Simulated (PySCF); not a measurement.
Gas-phase reaction: Sn2O2 + 2 N2O = 2 SnO2 + 4 N

Method: PySCF energies (xtb for GFN2) plus ideal-gas RRHO corrections (1 bar). † marks an energy on the PBE0/def2-TZVP geometry and frequencies; other levels use their own. CCSD(T) freezes the core. Open shells (unrestricted): N (multiplicity 4); the rest are closed-shell singlets. GFN2 has no spin-polarisation term. Sn: scalar-relativistic def2 core potential, no spin-orbit coupling. Sn2O2, SnO2: computed as isolated molecules; such fragments, hydroxides, amides, oligomers or adducts are transient or little studied in the gas. CCSD(T) isn't extrapolated to the basis-set limit; its ΔH°(298 K) is 1939.7 kJ in def2-SVP and 1925.7 kJ in def2-TZVPP. The harmonic model lacks anharmonicity and excited electronic states, which grow with temperature; levels with a mode under 35 cm⁻¹ are left out. Warning, large T1 diagnostic: Sn2O2, SnO2 (CCSD(T)/def2-SVP†, CCSD(T)/def2-TZVPP†).

ΔH° and ΔS° at 298 K: CCSD(T)/def2-SVP† 1940 kJ, 373 J/K; CCSD(T)/def2-TZVPP† 1926 kJ, 373 J/K; GFN2-xTB 3555 kJ, 378 J/K.

With the heat capacities included, give log10 K (1 bar) at 600, 1200, 1400, 2000, 2500 K from CCSD(T)/def2-SVP†, CCSD(T)/def2-TZVPP†, GFN2-xTB.


```csv
T (K),CCSD(T)/def2-SVP†,CCSD(T)/def2-TZVPP†,GFN2-xTB
600,-149.0,-147.8,-289.4
1200,-64.0,-63.4,-134.1
1400,-51.8,-51.3,-111.9
2000,-29.8,-29.5,-71.8
2500,-19.6,-19.3,-53.1
```
